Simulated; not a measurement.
# The stack of 1T-HfSSe under 1T-HfS2, upper layer turned by 180° between two gates

How do the bands of the stack of 1T-HfSSe under 1T-HfS2, upper layer turned by 180° follow a displacement field between two gates?

Main program and level: unnamed code; plane-wave DFT, PBE-D3(BJ), built-in PAW.

**1. Set-up**

The cell holds 6 atoms: 1 Se, 2 Hf and 3 S. Its edges and angles: a = 3.670 Å, b = 3.670 Å, c = 27.574 Å, α = 90.0°, β = 90.0°, γ = 120.0°. Regions: layer 1: 1T-HfSSe, 3 atoms (1 Se, 1 Hf and 1 S); layer 2: 1T-HfS2, 3 atoms (2 S and 1 Hf). Vacuum lies along c.

**2. Relaxing the slab**

The starting cell is a guess, so the in-plane lattice and the atoms are relaxed first, with the slab cut off from its images along the normal. The program lengthens the vector along the normal by itself, so c and the volume that it reports differ from the typed ones.

input.yaml

```yaml
crystal:
  lattice:
    - [3.67, 0.0, 0.0]
    - [-1.835, 3.1783132319, 0.0]
    - [0.0, 0.0, 27.5742807659]
  atoms:
    - { symbol: Se, position: [0.6666666667, 0.3333333333, 0.3263911061] }
    - { symbol: Hf, position: [0.0, 0.0, 0.3917568268] }
    - { symbol: S, position: [0.3333333333, 0.6666666667, 0.4483207261] }
    - { symbol: S, position: [0.6666666667, 0.3333333333, 0.5571177615] }
    - { symbol: Hf, position: [0.3333333333, 0.6666666667, 0.6153633277] }
    - { symbol: S, position: [0.0, 0.0, 0.6736088939] }
  periodic: [true, true, false]
kpoints:
  mp_grid: { grid: [12, 12, 1] }
hamiltonian:
  xc: pbe
  dispersion: d3bj
scf:
  occupations: { method: fermi_dirac, width: 0.05 }
  convergence: { dr2_threshold: 1.0e-09 }
relax:
  f_tol: 0.004
  max_steps: 90
  cell: {}
output:
  write_potential: true
  write_density: true
  volumetric_format: npy
```

On the command line:

```sh
$ dft run input.yaml --threads 4 --pin off --max-ram 6144MiB --backend cpu --events-out ev --progress --plain --runs-dir out
```

Numbers of over 12 decimals in the logs are rounded to 6 here.

Output:

```text
Warning: crystal.periodic: the lattice vector that does not repeat stood 0.000° off the slab's normal, 27.574 Å along it as the deck builds it. The run solves the slab on a vector along the normal, 42.949 Å long, with every atom where it was (on the deck's vector they left 18.00 Å outside them, and the widest stretch free of ions among them is 3.00 Å). A fractional position that the run reports is one of the run's ce [...]
Warning: relax.cell: scf.convergence.dr2_threshold = 1e-9 eV is looser than the 1.56595624661e-10 eV advised for a relaxation that steers and ends on the stress (1e-10 eV for each atom of the cell: 6, times the square of relax.cell.stress_2d_tol = 0.05 N/m over 19.6 Å (the atoms' height at the walk's start and 5 Å past either face), 2.554e-2 GPa, over a crystal's default 0.05). What an SCF threshold leaves in a stress goes as its square root, and in the free energy as the threshold itself, and one threshold admits the most on a small cell: [figures from the program's tests cut] Set scf.convergence.dr2_threshold to 1.56595624661e-10 eV or tighter. [rest of the remark cut]
crystal.periodic: the lattice vector that does not repeat stood 0.000° off the slab's normal, 27.574 Å along it as the deck builds it. The run solves the slab on a vector along the normal, 42.949 Å long, with every atom where it was (on the deck's vector they left 18.00 Å outside them, and the widest stretch free of ions among them is 3.00 Å). A fractional position that the run reports is one of the run's cell, which [...]
Engine: dft, x86_64-unknown-linux-gnu
Pseudopotentials: kind: paw
Pseudopotential: Se, paw, valence charge 16, recommended cutoff 420 eV (normal), Se.paw
Pseudopotential: Hf, paw, valence charge 26, recommended cutoff 420 eV (normal), Hf.paw
Pseudopotential: S, paw, valence charge 6, recommended cutoff 420 eV (normal), S.paw
Functional definition: PBE
  parameter kappa = 0.804
  parameter beta = 0.066725
  exchange = pbe_x(kappa = kappa, mu = beta*pi^2/3)
  correlation = pbe_c(beta = beta)
Crystal: 6 atoms, lattice volume = 500.970 Å³
Basis set: ecut = 420 eV, 9791 PW (Γ), exchange–correlation on 50×50×576 points (8 copies of the dense FFT grid, shifted against one another)
Bands: 52, of which v1, the nominal top of the filled ones, is band 43 counted from 1 (42 counted from 0)
Symmetry: 6 space group operations
Space group: P3m1 (ITA 156), of the structure as read, at distance tolerance 7.9e-5 Å
k-points: 19 of 144 (time reversal used)
Non-local potential: Se, projectors of the file, l = 0: 2, l = 1: 2, l = 2: 3, l = 3: 1
Non-local potential: Hf, projectors of the file, l = 0: 3, l = 1: 2, l = 2: 2, l = 3: 3
Non-local potential: S, projectors of the file, l = 0: 2, l = 1: 2, l = 2: 2
PAW form: soft (Blöchl's): semilocal exchange-correlation on the pseudo side does not see the compensation charge
PAW one-centre angular grid: Se, 590 points (default); XC on 64 Gauss nodes
PAW one-centre angular grid: Hf, 590 points (default); XC on 64 Gauss nodes
PAW one-centre angular grid: S, 110 points (default); XC on 64 Gauss nodes
Initial density: superposition of atomic densities (neutral atoms: chi_scale 0, normalization atom), corrected by the library's trained network
Initial wavefunctions: pseudopotential atomic-orbital guess
Functional: x = pbe(κ = 0.804, μ = 0.219515), c = pbe(β = 0.066725)
SCF iter   1: F=—  HF=-39628.092035 eV  |F-HF|=—  |Δ(HF+E_count)|=         —  Δρ=1.22e-3  dr2=1.09e-1  ethr=1.77e-3  ⟨swp⟩=11.0  Hψ=5257  notcnv=0  defer=10
preconditioner: auto → Resta (q_TF=auto, 2.034 Å⁻¹)  ε∞=2.2  [insulator: Δε(μ)=0.336 eV  Ē_g=11.653 eV  σ=0.050 eV  W_gap=0.93  n_scr=68 (ndim 8)  ℏωp=12.9 eV  f_vac=0.701  D(μ)=0.06/eV (n_scr^D=0)  ε∞_Penn≈2.2  vacuum switching on, ρ_ref=9.8e-3 e/Å³]
SCF iter   2: F=—  HF=-39628.113474 eV  |F-HF|=—  |Δ(HF+E_count)|=   2.14e-2  Δρ=2.39e-3  dr2=5.25e-1  ethr=1.26e-4  ⟨swp⟩=4.0  Hψ=2153  notcnv=0  defer=54
preconditioner: auto → LDOS  [metal: Δε(μ)=0.058 eV  Ē_g=11.651 eV  σ=0.050 eV  W_gap=0.28  n_scr=68 (ndim 8)  ℏωp=12.9 eV  f_vac=0.701  D(μ)=0.92/eV (n_scr^D=6)  β→1.0]
SCF iter   3: F=—  HF=-39628.085464 eV  |F-HF|=—  |Δ(HF+E_count)|=   2.80e-2  Δρ=4.83e-4  dr2=1.20e-2  ethr=1.26e-4  ⟨swp⟩=3.1  Hψ=1350  notcnv=0  defer=54
SCF iter   4: F=—  HF=-39628.084654 eV  |F-HF|=—  |Δ(HF+E_count)|=   8.10e-4  Δρ=3.12e-4  dr2=7.96e-3  ethr=1.39e-5  ⟨swp⟩=2.6  Hψ=1543  notcnv=0  defer=52
SCF iter   5: F=—  HF=-39628.084205 eV  |F-HF|=—  |Δ(HF+E_count)|=   4.49e-4  Δρ=2.36e-4  dr2=4.62e-3  ethr=9.26e-6  ⟨swp⟩=2.4  Hψ=1234  notcnv=0  defer=52
SCF iter   6: F=—  HF=-39628.083809 eV  |F-HF|=—  |Δ(HF+E_count)|=   3.96e-4  Δρ=5.89e-5  dr2=1.18e-4  ethr=5.37e-6  ⟨swp⟩=2.5  Hψ=1167  notcnv=0  defer=52
SCF iter   7: F=—  HF=-39628.083802 eV  |F-HF|=—  |Δ(HF+E_count)|=   7.16e-6  Δρ=3.33e-5  dr2=1.92e-5  ethr=1.37e-7  ⟨swp⟩=2.9  Hψ=1777  notcnv=0  defer=52
SCF iter   8: F=—  HF=-39628.083807 eV  |F-HF|=—  |Δ(HF+E_count)|=   5.44e-6  Δρ=1.44e-5  dr2=1.48e-6  ethr=2.24e-8  ⟨swp⟩=2.7  Hψ=1573  notcnv=0  defer=52
SCF iter   9: F=—  HF=-39628.083969 eV  |F-HF|=—  |Δ(HF+E_count)|=   1.61e-4  Δρ=6.77e-6  dr2=5.18e-7  ethr=1.72e-9  ⟨swp⟩=3.3  Hψ=2045  notcnv=0  defer=52
SCF iter  10: F=—  HF=-39628.083969 eV  |F-HF|=—  |Δ(HF+E_count)|=   7.38e-8  Δρ=2.84e-6  dr2=1.37e-7  ethr=6.02e-10  ⟨swp⟩=3.2  Hψ=1671  notcnv=0  defer=52
SCF iter  11: F=—  HF=-39628.083969 eV  |F-HF|=—  |Δ(HF+E_count)|=   3.39e-8  Δρ=1.28e-6  dr2=1.13e-8  ethr=1.59e-10  ⟨swp⟩=2.8  Hψ=1454  notcnv=0  defer=52
SCF iter  12: F=—  HF=-39628.083969 eV  |F-HF|=—  |Δ(HF+E_count)|=   2.05e-8  Δρ=4.78e-7  dr2=2.43e-9  ethr=1.31e-11  ⟨swp⟩=3.1  Hψ=1792  notcnv=0  defer=52
SCF iter  13: F=-39628.083969 eV  HF=-39628.083969 eV  |F-HF|=1.68e-9  |Δ(HF+E_count)|=   4.45e-9  Δρ=2.06e-7  dr2=3.95e-10  ethr=1.16e-12  ⟨swp⟩=10.7  Hψ=7407  notcnv=0
SCF 1 converged in 13 iterations: F = -39628.083969 eV  dr2 = 3.95e-10
  greatest PAW one-centre occupation: 1.000 electrons in one spin orbital (limit 2), on the Se atom at site 0 (counted from 0), in its partial waves of l = 2
relax step   1: F+E_penalty+E_count = -39628.08396877 eV  Δ(F+E_penalty+E_count) = +0.000e0 eV  max|allowed force component| = 1.847e0 eV/Å  Δτ_max = 0.0000 Å  P = -8.233 N/m  Ω = 500.970 Å³  fix = [c, alpha, beta]  reactions: c -0.000 N/m  (13 SCF iters, accepted)
Crystal: 6 atoms, lattice volume = 494.102 Å³
Basis set: ecut = 420 eV, 9527 PW (Γ), exchange–correlation on 50×50×576 points (8 copies of the dense FFT grid, shifted against one another)
Initial density: handed on by an earlier stage of this run
[...]
SCF iter   6: F=—  HF=-39628.717535 eV  |F-HF|=—  |Δ(HF+E_count)|=   1.53e-6  Δρ=1.92e-4  dr2=4.44e-4  ethr=1.39e-6  ⟨swp⟩=2.8  Hψ=1696  notcnv=0  defer=47
SCF iter   7: F=—  HF=-39628.717513 eV  |F-HF|=—  |Δ(HF+E_count)|=   2.23e-5  Δρ=7.81e-5  dr2=2.81e-5  ethr=5.17e-7  ⟨swp⟩=2.7  Hψ=1400  notcnv=0  defer=47
SCF iter   8: F=—  HF=-39628.717541 eV  |F-HF|=—  |Δ(HF+E_count)|=   2.78e-5  Δρ=3.09e-5  dr2=8.79e-6  ethr=3.27e-8  ⟨swp⟩=3.4  Hψ=2249  notcnv=0  defer=47
SCF iter   9: F=—  HF=-39628.717545 eV  |F-HF|=—  |Δ(HF+E_count)|=   4.24e-6  Δρ=1.18e-5  dr2=6.00e-7  ethr=1.02e-8  ⟨swp⟩=2.9  Hψ=1653  notcnv=0  defer=47
SCF iter  10: F=—  HF=-39628.717699 eV  |F-HF|=—  |Δ(HF+E_count)|=   1.54e-4  Δρ=2.62e-6  dr2=2.69e-8  ethr=6.98e-10  ⟨swp⟩=3.1  Hψ=2139  notcnv=0  defer=47
SCF iter  11: F=—  HF=-39628.717699 eV  |F-HF|=—  |Δ(HF+E_count)|=   2.32e-8  Δρ=1.40e-6  dr2=8.33e-9  ethr=3.12e-11  ⟨swp⟩=3.1  Hψ=2177  notcnv=0  defer=47
SCF iter  12: F=—  HF=-39628.717699 eV  |F-HF|=—  |Δ(HF+E_count)|=   5.58e-9  Δρ=4.48e-7  dr2=3.71e-9  ethr=9.68e-12  ⟨swp⟩=2.9  Hψ=2218  notcnv=0  defer=47
SCF iter  13: F=—  HF=-39628.717699 eV  |F-HF|=—  |Δ(HF+E_count)|=  5.02e-10  Δρ=3.47e-7  dr2=3.55e-9  ethr=4.32e-12  ⟨swp⟩=2.9  Hψ=1585  notcnv=0  defer=47
SCF iter  14: F=-39628.717699 eV  HF=-39628.717699 eV  |F-HF|=1.16e-10  |Δ(HF+E_count)|=  8.00e-11  Δρ=1.27e-7  dr2=1.30e-10  ethr=1.16e-12  ⟨swp⟩=9.6  Hψ=7598  notcnv=0
SCF 3 converged in 14 iterations: F = -39628.717699 eV  dr2 = 1.30e-10
relax step   3: F+E_penalty+E_count = -39628.71769898 eV  Δ(F+E_penalty+E_count) = -4.094e-2 eV  max|allowed force component| = 5.145e-2 eV/Å  Δτ_max = 0.1935 Å  P = -0.288 N/m  Ω = 493.620 Å³  energy of the carried Pulay correction = +2.514e-4 eV  fix = [c, alpha, beta]  reactions: c -0.000 N/m  (14 SCF iters, accepted)
[...]
relax step   4: F+E_penalty+E_count = -39628.71790929 eV  Δ(F+E_penalty+E_count) = -2.103e-4 eV  max|allowed force component| = 1.827e-2 eV/Å  Δτ_max = 0.0416 Å  P = +0.073 N/m  Ω = 493.027 Å³  energy of the carried Pulay correction = +2.719e-4 eV  fix = [c, alpha, beta]  reactions: c +0.000 N/m  (10 SCF iters, accepted)
[...]
relax step   5: F+E_penalty+E_count = -39628.71833339 eV  Δ(F+E_penalty+E_count) = -4.241e-4 eV  max|allowed force component| = 1.442e-2 eV/Å  Δτ_max = 0.0185 Å  P = +0.011 N/m  Ω = 493.210 Å³  energy of the carried Pulay correction = +2.656e-4 eV  fix = [c, alpha, beta]  reactions: c +0.000 N/m  (10 SCF iters, accepted)
[...]
relax step   6: F+E_penalty+E_count = -39628.71834711 eV  Δ(F+E_penalty+E_count) = -1.372e-5 eV  max|allowed force component| = 3.756e-3 eV/Å  Δτ_max = 0.0030 Å  P = -0.003 N/m  Ω = 493.224 Å³  energy of the carried Pulay correction = +2.651e-4 eV  fix = [c, alpha, beta]  reactions: c -0.000 N/m  (9 SCF iters, accepted)
Initial wavefunctions: pseudopotential atomic-orbital guess (no wavefunctions were taken with the density)
iter 1 solved again at ethr=1.11e-7 eV; its pass at ethr=3.10e-3 eV (dr2=9.54e-5 eV) is discarded
SCF iter   1: F=—  HF=-39628.717835 eV  |F-HF|=—  |Δ(HF+E_count)|=         —  Δρ=7.90e-6  dr2=5.30e-8  ethr=1.11e-7  ⟨swp⟩=6.3  Hψ=10797  notcnv=0
preconditioner: auto → Resta (q_TF=auto, 2.039 Å⁻¹)  ε∞=2.2  [insulator: Δε(μ)=0.514 eV  Ē_g=11.904 eV  σ=0.050 eV  W_gap=0.99  n_scr=56 (ndim 8)  ℏωp=13.0 eV  f_vac=0.715  D(μ)=0.01/eV (n_scr^D=0)  ε∞_Penn≈2.2  vacuum switching on, ρ_ref=1.0e-2 e/Å³]
SCF iter   2: F=—  HF=-39628.718035 eV  |F-HF|=—  |Δ(HF+E_count)|=   2.00e-4  Δρ=5.04e-6  dr2=5.36e-8  ethr=6.16e-11  ⟨swp⟩=4.8  Hψ=3535  notcnv=0
SCF iter   3: F=—  HF=-39628.718035 eV  |F-HF|=—  |Δ(HF+E_count)|=   1.06e-9  Δρ=2.51e-6  dr2=9.91e-9  ethr=6.16e-11  ⟨swp⟩=2.3  Hψ=1839  notcnv=0
SCF iter   4: F=—  HF=-39628.718035 eV  |F-HF|=—  |Δ(HF+E_count)|=   9.44e-9  Δρ=1.16e-6  dr2=1.41e-8  ethr=1.15e-11  ⟨swp⟩=3.2  Hψ=2160  notcnv=0
SCF iter   5: F=-39628.718035 eV  HF=-39628.718035 eV  |F-HF|=5.68e-10  |Δ(HF+E_count)|=  1.75e-10  Δρ=4.18e-7  dr2=9.60e-10  ethr=1.16e-12  ⟨swp⟩=15.3  Hψ=9006  notcnv=0
SCF 7 converged in 5 iterations: F = -39628.718035 eV  dr2 = 9.60e-10
relax step   7: F+E_penalty+E_count = -39628.71803496 eV  Δ(F+E_penalty+E_count) = +3.121e-4 eV  max|allowed force component| = 3.800e-3 eV/Å  Δτ_max = 0.0000 Å  P = +0.001 N/m  Ω = 493.224 Å³  fix = [c, alpha, beta]  reactions: c +0.000 N/m  stress off target by 9.64e-4 N/m on what of the cell is left free  SCF on the basis re-selected at this cell (its energy is not comparable with the rows above)  (5 SCF iters)
basis re-selected at this cell: Δ(F+E_penalty+E_count) = +3.121e-4 eV, ΔP = +0.003 N/m vs the last step (what re-selecting the basis moved, of the pressure what is left beyond the Pulay correction that the steps carried, after the strain that the cell walked since its last selection, with what the two solves' SCF thresholds leave and, on support functions, any second-order correction that the steps lacked; it is no m [...]
SCF converged after 5 iterations
Free energy (F): -39628.718035 eV
Harris-Foulkes:  -39628.718035 eV  (|F-HF|=5.68e-10)
Internal energy: -39628.717840 eV  (E = F + TS)
E sigma→0 (E₀):  -39628.717937 eV
Entropy (-TS):   -0.000195 eV (-0.033 meV/atom)
Fermi energy:    -5.407584 eV
--- Per-component energies (eV) ---
  E_band       = -2094.875912
  E_kinetic    = 1281.147806
  E_local      = -427146.480059  (includes V_loc(G=0)·N_el)
  E_nonlocal   = -2998.520762
  E_hartree    = 212303.276884
  E_xc         = -995.554814
  E_vxc        = -892.653783  (∫ρ·V_xc dr)
  E_paw        = -17565.334779  (= ΣΔE_a)
  E_vpaw       = 3055.076913  (= ΣTr[D̂ρ^β])
  E_aug_tail   = -0.000585  (compensation charges beyond the density's cutoff)
  E_ewald      = 195494.464880
  E_disp       = -1.716410  (pairwise vdW)
  E_smearing   = -0.000195  (= −TS)
  E_closure    = 0.000000  (closes the sum)
  Σ components = -39628.718035   (vs F -39628.718035, Δ=0.00e0)
--- Forces (eV/Å), atoms counted from 1 ---
  atom   1  Se     0.00000000     0.00000000    -0.00256656
  atom   2  Hf    -0.00000000    -0.00000000     0.00380081
  atom   3  S      0.00000000    -0.00000000    -0.00170189
  atom   4  S     -0.00000000    -0.00000000     0.00134845
  atom   5  Hf     0.00000000    -0.00000000    -0.00181468
  atom   6  S      0.00000000     0.00000000     0.00094126
  max |Σ_I F_I| component: 7.40e-6 eV/Å
--- 2D stress c σ (N/m, compression-positive) ---
        0.000964      -0.000000      -0.000000
       -0.000000       0.000964      -0.000000
       -0.000000      -0.000000       0.000000
  P = ½ c Tr σ = 0.0010 N/m
--- Band table (eV; the first three rows and the last of 19) ---
  k-point 0: bands = [... 39 lower, -6.4182, -6.4182, -5.6354, -5.6354, -4.3352, -4.3352, -4.0605, -4.0605, ... 5 higher]
  k-point 1: bands = [... 39 lower, -6.6163, -6.5702, -6.2051, -5.8716, -4.3071, -4.0866, -4.0413, -3.7796, ... 5 higher]
  k-point 2: bands = [... 39 lower, -6.9946, -6.9427, -6.4268, -6.2793, -4.4561, -4.2478, -3.5717, -3.2582, ... 5 higher]
  k-point 18: bands = [... 39 lower, -8.2297, -7.9424, -7.8356, -7.8159, -3.6175, -3.2705, -2.8508, -2.7609, ... 5 higher]
  the weakly bound empty levels are not read free of the cell's end (no_gap_told)
--- Relaxed structure (6 steps of the walk, 6 accepted, 1 SCFs on fresh bases) ---
  F+E_penalty+E_count = -39628.71803496 eV   max|allowed force component| = 3.800e-3 eV/Å   (the final SCF, on the basis selected at the relaxed cell)
  cell:  # Å, volume = 493.2243 Å³
    - [3.641519, -2.1080063482580356e-18, 0]
    - [-1.820760, 3.153648, 0]
    - [0, 0, 42.948562]
  atoms:
    - { symbol: Se, position: [0.666667, 0.333333, 0.217329] }
    - { symbol: Hf, position: [-3.623275567547953e-18, 0, 0.255703] }
    - { symbol: S, position: [0.333333, 0.666667, 0.288602] }
    - { symbol: S, position: [0.666667, 0.333333, 0.357268] }
    - { symbol: Hf, position: [0.333333, 0.666667, 0.390815] }
    - { symbol: S, position: [6.963867846917724e-18, 0, 0.424437] }
```

It took 90 s on 4 threads of AMD EPYC 9R45, shared host; peak memory 1.1 GiB.

The steps of the relaxation:

```
step  energy less that of the first step (eV)  largest force component (eV/Å)  volume (Å³)
   1                                   0.0000                          1.8466       500.97
   2                                  -0.5928                          0.4094       494.10
   3                                  -0.6337                          0.0515       493.62
   4                                  -0.6339                          0.0183       493.03
   5                                  -0.6344                          0.0144       493.21
   6                                  -0.6344                          0.0038       493.22
  7*                                  -0.6341                          0.0038       493.22
```

Relaxation steps marked * repeat the geometry before them on a plane-wave basis chosen anew for their cell, so energy and pressure can jump there.

The run keeps the 6 symmetry operations that it works with, so distortions that break them were not tested.

```
cell as run  before  after  change
      a (Å)   3.670  3.642  -0.8 %
      b (Å)   3.670  3.642  -0.8 %
```

The atoms that moved most (Å, along periodic axes as changes of fractional coordinates times the final cell, across vacuum about the mean position):

```
atom     dx     dy      dz  length
  S6  0.000  0.000  -0.345   0.345
 Se1  0.000  0.000   0.334   0.334
 Hf5  0.000  0.000  -0.183   0.183
 Hf2  0.000  0.000   0.180   0.180
  S3  0.000  0.000   0.033   0.033
  S4  0.000  0.000  -0.018   0.018
```

The relaxed structure:

```cif
data_structure
_symmetry_space_group_name_H-M 'P 1'
_symmetry_Int_Tables_number 1
_cell_length_a 3.6415
_cell_length_b 3.6415
_cell_length_c 42.9486
_cell_angle_alpha 90.000
_cell_angle_beta 90.000
_cell_angle_gamma 120.000
_cell_volume 493.22
loop_
_atom_site_label
_atom_site_type_symbol
_atom_site_fract_x
_atom_site_fract_y
_atom_site_fract_z
_atom_site_occupancy
Se1 Se 0.66667 0.33333 0.21733 1
Hf2 Hf 0.00000 0.00000 0.25570 1
S3 S 0.33333 0.66667 0.28860 1
S4 S 0.66667 0.33333 0.35727 1
Hf5 Hf 0.33333 0.66667 0.39081 1
S6 S 0.00000 0.00000 0.42444 1
```

This step gave:

```yaml
energy_at_zero_smearing: -39628.7179 eV
```

The lattice constant a goes from 3.670 to 3.642 Å.

(Continued in part 2 of 3.)

[Logs are printed without paths, hosts, clocks, repeated set-up lines and the standing remarks that a program may print on its own settings, such as how far it seeks lower states.]

[Hosts, paths, dates, database ids (printed as entryN), source tags and the programs' standing remarks are cut or masked in the printed files.]

[Maps of the electrostatic potential energy from the program leave out the sawtooth potential of an applied field or a dipole correction, so their vacuum need not be flat; planar profiles and work functions include it.]
